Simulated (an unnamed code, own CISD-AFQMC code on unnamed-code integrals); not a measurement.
C2HFSi, SMILES `C#C[Si]F` (lower singlet) (charge 0, multiplicity 1). This singlet lies 1.94 eV below the relaxed triplet at the level B3LYP/cc-pVTZ // PBE0-D3(BJ)/def2-TZVP (unnamed code).

Cartesian coordinates (Å):
```xyz
5

C     -1.3134    -0.2956     0.7021
C     -0.1299    -0.1665     0.4754
Si     1.6705    -0.3426     0.0652
F      2.1296     1.1923     0.2370
H     -2.3568    -0.3876     0.9058
```
Charge 0, spin multiplicity 1.

Frozen-core correlation energies in cc-pVDZ at a geometry from PBE0-D3(BJ)/def2-TZVP, on an HF energy of -464.64963 Ha (<S^2> = 0.00, restricted and unstable towards unrestricted orbitals). Wave-function levels are from the unnamed code, the walk from an own CISD-AFQMC code on the unnamed code integrals (time step 0.005/Ha, trial state from CCSD amplitudes, largest double 0.09).

```json
[
 {"level": "MP2", "correlation energy (mHa)": "-508.6"},
 {"level": "CCSD", "correlation energy (mHa)": "-532.8"},
 {"level": "CCSD(T)", "correlation energy (mHa)": "-551.5"}
]
```

Task: What correlation energy does phaseless AFQMC give, and where does it lie among these levels?

Result: -553.8 ± 0.4 mHa (one standard error). AFQMC minus each level: MP2 -45.2 mHa, CCSD -21.0 mHa, CCSD(T) -2.3 mHa.
